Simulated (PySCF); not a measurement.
Calculation: r2SCAN-D4/def2-TZVP (PySCF).

```python
import json, numpy as np
from pyscf import gto, dft
from fastk import lowrank_exchange
atoms = """
Si    -2.189988     0.065961     0.040978
Ga    -0.026972    -0.977033     0.415528
Si     2.189055    -0.075236    -0.015202
H     -3.041148    -0.100928     1.251066
H     -2.851376    -0.663511    -1.077952
H     -2.171065     1.515136    -0.307866
H      2.248560     1.343872    -0.468340
H      3.007650    -0.192491     1.223721
H      2.835286    -0.915767    -1.061930
"""
def scf(charge, spin, dm0=None):
    mol = gto.M(atom=atoms, basis='def2-tzvp', ecp={}, charge=charge, spin=spin, verbose=4, max_memory=5040)
    mf = dft.KS(mol, xc='r2scan').density_fit(auxbasis="def2-universal-jkfit")
    mf.disp = 'd4'
    mf.grids.level = 4
    mf.conv_tol = 1e-8
    mf.max_cycle = 60
    mf.kernel(dm0)
    if not mf.converged:
        mf = mf.newton().run(mf.mo_coeff, mf.mo_occ).undo_soscf()
    return mf
mf = scf(0, 1)
lowrank_exchange(mf)  # same exchange matrices as the stock routine, built faster for response steps
mo, _, stable, _ = mf.stability(return_status=True)
if not stable:
    mf.kernel(mf.make_rdm1(mo, mf.mo_occ))
e, occ = np.ravel(mf.mo_energy), np.ravel(mf.mo_occ)
ev = 27.211386245988
occupied, empty = np.sort(e[occ > 0]) * ev, np.sort(e[occ == 0]) * ev
print("highest occupied levels (eV):", np.round(occupied[-6:], 3))
print("lowest empty levels (eV):", np.round(empty[:6], 3))
res = dict(converged=bool(mf.converged), energy=mf.e_tot, dispersion=float(mf.get_dispersion()) if mf.do_disp() else 0.0, nlc=bool(mf.do_nlc()), nao=mf.mol.nao, cycles=mf.cycles,
           occupied=occupied[-8:].tolist(), empty=empty[:8].tolist(), dipole=mf.dip_moment().tolist(), s2=float(mf.spin_square()[0]),
           mulliken=mf.mulliken_pop(verbose=3)[1].tolist(), meta_lowdin=mf.mulliken_meta(verbose=3)[1].tolist())
res["spin_pop"] = mf.mulliken_spin_pop(verbose=3)[1].tolist()
json.dump(res, open("result.json", "w"))
```

Output (fastk is a local helper that only speeds up exchange builds; the second block of atomic charges is the meta-Löwdin one):

```
nuclear repulsion = 283.494656283605
number of shells = 66
number of NR pGTOs = 274
number of NR cGTOs = 158
basis = def2-tzvp
ecp = {}

******** <class 'pyscf.df.df_jk.DFUKS'> ********
method = DFUKS
initial guess = minao
damping factor = 0
level_shift factor = 0
DIIS = <class 'pyscf.scf.diis.CDIIS'>
diis_start_cycle = 1
diis_space = 8
diis_damp = 0
SCF conv_tol = 1e-08
SCF conv_tol_grad = None
SCF max_cycles = 60
direct_scf = False
number electrons alpha = 33  beta = 32
XC library pyscf.dft.libxc version 7.1.2
    S. Lehtola, C. Steigemann, M. J. T. Oliveira, and M. A. L. Marques,  SoftwareX 7, 1–5 (2018)
XC functionals = r2scan
    J. W. Furness, A. D. Kaplan, J. Ning, J. P. Perdew, and J. Sun,  J. Phys. Chem. Lett. 11, 8208–8215 (2020)
    J. W. Furness, A. D. Kaplan, J. Ning, J. P. Perdew, and J. Sun,  J. Phys. Chem. Lett. 11, 9248–9248 (2020)
    J. W. Furness, A. D. Kaplan, J. Ning, J. P. Perdew, and J. Sun,  J. Phys. Chem. Lett. 11, 8208–8215 (2020)
    J. W. Furness, A. D. Kaplan, J. Ning, J. P. Perdew, and J. Sun,  J. Phys. Chem. Lett. 11, 9248–9248 (2020)
radial grids:
    Treutler-Ahlrichs [JCP 102, 346 (1995); DOI:10.1063/1.469408] (M4) radial grids

becke partition: Becke, JCP 88, 2547 (1988); DOI:10.1063/1.454033
grids dens level: 4
symmetrized grids: False
small_rho_cutoff = 0
tot grids = 182464
Calc dispersion correction with DFTD4.
Parameters: xc=r2scan, atm=True
init E= -2506.6166448528
  alpha nocc = 33  HOMO = -0.15339106072385  LUMO = -0.117162312772248
  beta  nocc = 32  HOMO = -0.263706448070593  LUMO = -0.153391060723846

WARN: HOMO -0.15339106072385 >= LUMO -0.153391060723846

cycle= 1 E= -2507.28854177188  delta_E= -0.672  |g|= 0.568  |ddm|= 1.64
  alpha nocc = 33  HOMO = -0.20121094898048  LUMO = -0.13447238725769
  beta  nocc = 32  HOMO = -0.247747902659155  LUMO = -0.147877593730263
  HOMO = -0.20121094898  LUMO = -0.14787759373  gap/eV = 1.45127
cycle= 2 E= -2507.21318536426  delta_E= 0.0754  |g|= 0.849  |ddm|= 0.74
  alpha nocc = 33  HOMO = -0.166911352516006  LUMO = -0.0987813276702791
  beta  nocc = 32  HOMO = -0.229824955400634  LUMO = -0.110460726132953
  HOMO = -0.166911352516  LUMO = -0.110460726133  gap/eV = 1.53610
cycle= 3 E= -2507.35002778958  delta_E= -0.137  |g|= 0.0253  |ddm|= 0.467
  alpha nocc = 33  HOMO = -0.174065511543901  LUMO = -0.104626885512009
  beta  nocc = 32  HOMO = -0.237318275600495  LUMO = -0.113606688608038
  HOMO = -0.174065511544  LUMO = -0.113606688608  gap/eV = 1.64517
cycle= 4 E= -2507.35024118906  delta_E= -0.000213  |g|= 0.00649  |ddm|= 0.0267
  alpha nocc = 33  HOMO = -0.173256755299022  LUMO = -0.10322915779133
  beta  nocc = 32  HOMO = -0.235848375357383  LUMO = -0.111517131430533
  HOMO = -0.173256755299  LUMO = -0.111517131431  gap/eV = 1.68002
cycle= 5 E= -2507.35026746266  delta_E= -2.63e-05  |g|= 0.00289  |ddm|= 0.0106
  alpha nocc = 33  HOMO = -0.173822392244498  LUMO = -0.103674795981973
  beta  nocc = 32  HOMO = -0.236230537443152  LUMO = -0.111729837437936
  HOMO = -0.173822392244  LUMO = -0.111729837438  gap/eV = 1.68962
cycle= 6 E= -2507.35027537241  delta_E= -7.91e-06  |g|= 0.00066  |ddm|= 0.00449
  alpha nocc = 33  HOMO = -0.173740987812483  LUMO = -0.103569867660969
  beta  nocc = 32  HOMO = -0.236181516595666  LUMO = -0.111491328512662
  HOMO = -0.173740987812  LUMO = -0.111491328513  gap/eV = 1.69390
cycle= 7 E= -2507.35027582998  delta_E= -4.58e-07  |g|= 0.000284  |ddm|= 0.00146
  alpha nocc = 33  HOMO = -0.173740925985241  LUMO = -0.103553432825179
  beta  nocc = 32  HOMO = -0.236138396598948  LUMO = -0.111470034793926
  HOMO = -0.173740925985  LUMO = -0.111470034794  gap/eV = 1.69448
cycle= 8 E= -2507.35027589046  delta_E= -6.05e-08  |g|= 8.39e-05  |ddm|= 0.000424
  alpha nocc = 33  HOMO = -0.173761328630793  LUMO = -0.103572738051217
  beta  nocc = 32  HOMO = -0.236161185314094  LUMO = -0.111487917484175
  HOMO = -0.173761328631  LUMO = -0.111487917484  gap/eV = 1.69455
cycle= 9 E= -2507.35027589755  delta_E= -7.08e-09  |g|= 2.82e-05  |ddm|= 0.00017
  alpha nocc = 33  HOMO = -0.173751660778708  LUMO = -0.103563156367937
  beta  nocc = 32  HOMO = -0.236153791781177  LUMO = -0.111479514848782
  HOMO = -0.173751660779  LUMO = -0.111479514849  gap/eV = 1.69451
Extra cycle  E= -2507.35027589778  delta_E= -2.31e-10  |g|= 4.03e-05  |ddm|= 7.49e-05
converged SCF energy = -2507.35027589778  <S^2> = 0.75567297  2S+1 = 2.0056649
uhf_internal: lowest eigs of H = [0.07653619 0.16352043 0.20995721]
<class 'pyscf.df.df_jk.DFUKS'> wavefunction is stable in the internal stability analysis
highest occupied levels (eV): [-8.814 -8.79  -8.728 -6.642 -6.426 -4.728]
lowest empty levels (eV): [-3.166 -3.034 -2.818 -0.485 -0.351 -0.131]
Calc dispersion correction with DFTD4.
Parameters: xc=r2scan, atm=True
Dipole moment(X, Y, Z, Debye): -0.00749, -0.14136,  0.11978
 ** Mulliken atomic charges   ( Nelec_alpha | Nelec_beta ) **
charge of  0Si =     -0.00083  (     7.05330      6.94752 )
charge of  1Ga =      0.16517  (    15.78151     15.05332 )
charge of  2Si =     -0.00120  (     7.05318      6.94802 )
charge of  3H =     -0.02743  (     0.51065      0.51678 )
charge of  4H =     -0.02701  (     0.51155      0.51546 )
charge of  5H =     -0.02710  (     0.53374      0.49336 )
charge of  6H =     -0.02720  (     0.53407      0.49313 )
charge of  7H =     -0.02727  (     0.51078      0.51649 )
charge of  8H =     -0.02713  (     0.51122      0.51591 )
 ** Mulliken pop alpha/beta on meta-lowdin orthogonal AOs **
 ** Mulliken atomic charges   ( Nelec_alpha | Nelec_beta ) **
charge of  0Si =      0.18680  (     6.94135      6.87185 )
charge of  1Ga =      0.03644  (    15.88316     15.08040 )
charge of  2Si =      0.18668  (     6.94130      6.87201 )
charge of  3H =     -0.06686  (     0.53052      0.53634 )
charge of  4H =     -0.06423  (     0.52979      0.53444 )
charge of  5H =     -0.07385  (     0.55675      0.51710 )
charge of  6H =     -0.07410  (     0.55715      0.51695 )
charge of  7H =     -0.06605  (     0.53016      0.53589 )
charge of  8H =     -0.06483  (     0.52981      0.53503 )
 ** Mulliken Spin Density (per atom)  **
spin density of  0 Si =      0.10578
spin density of  1 Ga =      0.72819
spin density of  2 Si =      0.10516
spin density of  3 H =     -0.00612
spin density of  4 H =     -0.00391
spin density of  5 H =      0.04037
spin density of  6 H =      0.04093
spin density of  7 H =     -0.00571
spin density of  8 H =     -0.00469
```

Cost: roughly 17 core-minutes.
